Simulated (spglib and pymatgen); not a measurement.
The cell below is in an arbitrary setting: basis, origin, orientation and order of atoms are not standard.

```
CELL_PARAMETERS angstrom
     -5.15647    -0.00990     0.71122
     -4.71311     6.57875     4.01742
      4.59308     6.19309    -4.70981
ATOMIC_POSITIONS crystal
  Ba 0.22381 0.27088 0.22204
  Ba 0.72381 0.93755 0.88871
  Hg 0.66233 0.31187 0.70155
  Hg 0.72381 0.45804 0.40920
  Hg 0.78529 0.75039 0.26302
  Hg 0.28529 0.89657 0.40920
  Hg 0.22381 0.75039 0.70155
  Hg 0.16233 0.45804 0.84772
```

Question: What is the symmetry of this crystal? Give space group, standard cell and sites.

Answer: Hexagonal, point group 6/mmm, Pearson symbol hP8; the primitive cell holds 8 atoms. Sites, in one of the equivalent choices of origin:

Space group P6₃/mmc (No. 194); a = b = 7.385 Å, c = 5.205 Å, α = β = 90.00°, γ = 120.00°

```
atom  site  symmetry       x       y       z
----  ----  --------  ------  ------  ------
Ba      2d      -6m2  0.6667  0.3333  0.2500
Hg      6h       mm2  0.1462  0.2923  0.2500
```

Coordinates from mp-867770 of the Materials Project (computed, not measured). Analysis: spglib and pymatgen, 0.01 Å.
